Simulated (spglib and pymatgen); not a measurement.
**Ba₂CuOsO₆ in I4/m**

Space group I4/m (No. 87); a = b = 5.7431 Å, c = 8.7759 Å, α = β = γ = 90.00°

```csv
atom,site,symmetry,x,y,z
Ba,4d,-4..,0.0000,0.5000,0.2500
Cu,2a,4/m..,0.0000,0.0000,0.0000
Os,2b,4/m..,0.0000,0.0000,0.5000
O,4e,4..,0.0000,0.0000,0.2784
O,8h,m..,0.2457,0.2787,0.0000
```

Problem. Expand the sites to the full conventional cell.

Solution. 20 atoms, in fractional coordinates:

```json
[
 {"atom": "Ba", "x": "0.0000", "y": "0.5000", "z": "0.2500"},
 {"atom": "Ba", "x": "0.0000", "y": "0.5000", "z": "0.7500"},
 {"atom": "Ba", "x": "0.5000", "y": "0.0000", "z": "0.2500"},
 {"atom": "Ba", "x": "0.5000", "y": "0.0000", "z": "0.7500"},
 {"atom": "Cu", "x": "0.0000", "y": "0.0000", "z": "0.0000"},
 {"atom": "Cu", "x": "0.5000", "y": "0.5000", "z": "0.5000"},
 {"atom": "Os", "x": "0.0000", "y": "0.0000", "z": "0.5000"},
 {"atom": "Os", "x": "0.5000", "y": "0.5000", "z": "0.0000"},
 {"atom": "O", "x": "0.0000", "y": "0.0000", "z": "0.2784"},
 {"atom": "O", "x": "0.0000", "y": "0.0000", "z": "0.7216"},
 {"atom": "O", "x": "0.5000", "y": "0.5000", "z": "0.2216"},
 {"atom": "O", "x": "0.5000", "y": "0.5000", "z": "0.7784"},
 {"atom": "O", "x": "0.2213", "y": "0.7457", "z": "0.5000"},
 {"atom": "O", "x": "0.2457", "y": "0.2787", "z": "0.0000"},
 {"atom": "O", "x": "0.2543", "y": "0.2213", "z": "0.5000"},
 {"atom": "O", "x": "0.2787", "y": "0.7543", "z": "0.0000"},
 {"atom": "O", "x": "0.7213", "y": "0.2457", "z": "0.0000"},
 {"atom": "O", "x": "0.7457", "y": "0.7787", "z": "0.5000"},
 {"atom": "O", "x": "0.7543", "y": "0.7213", "z": "0.0000"},
 {"atom": "O", "x": "0.7787", "y": "0.2543", "z": "0.5000"}
]
```

The structure is the DFT-relaxed one (GGA, GGA+U or r2SCAN) of Materials Project entry mp-1078741. Analysis: spglib and pymatgen, 0.01 Å.
